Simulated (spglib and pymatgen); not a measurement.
Sc6Ga16Ru7: cubic, a = 12.3368 Å, b = 12.3368 Å, c = 12.3368 Å, α = 90.00°, β = 90.00°, γ = 90.00°.

Problem. Compute d for (210) and (1 -2 2) and their interplanar angle.

Solution. d(210) = 5.517 Å, d(1 -2 2) = 4.112 Å, angle between normals 90.0°; both lie in the zone [2 -4 -5].

Problem. Give the spacings of the planes (012) and (201) and the angle between them.

Solution. d(012) = 5.517 Å, d(201) = 5.517 Å, angle between normals 66.4°; both lie in the zone [1 4 -2].

Problem. Give the spacings of the planes (3 -2 1) and (120) and the angle between them.

Solution. d(3 -2 1) = 3.297 Å, d(120) = 5.517 Å, angle between normals 96.9°; both lie in the zone [-2 1 8].

Coordinates from mp-979260 of the Materials Project (computed, not measured). By spglib and pymatgen, symprec 0.01 Å.
